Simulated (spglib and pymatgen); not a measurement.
TbInCo$_{2}$ in Pmma

```cif
data_Co4In2Tb2
_chemical_formula_sum 'Tb2 In2 Co4'
_space_group_name_H-M_alt 'Pmma'
_space_group_IT_number 51
_space_group_name_Hall '-P 2a 2a'
_cell_length_a 5.04367
_cell_length_b 4.02689
_cell_length_c 7.16322
_cell_angle_alpha 90.000
_cell_angle_beta 90.000
_cell_angle_gamma 90.000
loop_
_atom_site_label
_atom_site_type_symbol
_atom_site_symmetry_multiplicity
_atom_site_Wyckoff_symbol
_atom_site_fract_x
_atom_site_fract_y
_atom_site_fract_z
_atom_site_occupancy
Tb1 Tb 2 f 0.25000 0.50000 0.27882 1
In1 In 2 e 0.25000 0.00000 0.65144 1
Co1 Co 2 f 0.75000 0.50000 0.08930 1
Co2 Co 2 a 0.00000 0.00000 0.00000 1
```

Q: How many optical modes are there at Γ, of which symmetry, and which show in IR and Raman spectra?

A: Point group mmm, 8 atoms in the primitive cell, 24 modes. Γ = 3Ag + 3B2g + 3B3g + Au + 5B1u + 4B2u + 5B3u. Acoustic: B1u + B2u + B3u. IR active: 4B1u + 3B2u + 4B3u. Raman active: 3Ag + 3B2g + 3B3g. Silent: Au. (Labels as in phonopy's character tables, standard setting.)

Q: Can this crystal be polar, piezoelectric or chiral, and how many independent tensor components has it?

A: 
```
Property                                                                                Value
------------------------  -------------------------------------------------------------------
Point group                                                                               mmm
Centre of inversion                                                                       yes
Chiral (Sohncke) group                                                                     no
Spontaneous polarisation                                                            forbidden
Dielectric tensor                                       3 independent; non-zero ε11, ε22, ε33
Piezoelectric tensor                                                                 all zero
Elastic tensor            9 independent; non-zero C11, C12, C13, C22, C23, C33, C44, C55, C66
```

(Cartesian frame: a along x, b in the xy plane; Voigt indices.)

The structure is the DFT-relaxed one (GGA, GGA+U or r2SCAN) of Materials Project entry mp-20346. Worked out with spglib and pymatgen to 0.01 Å.
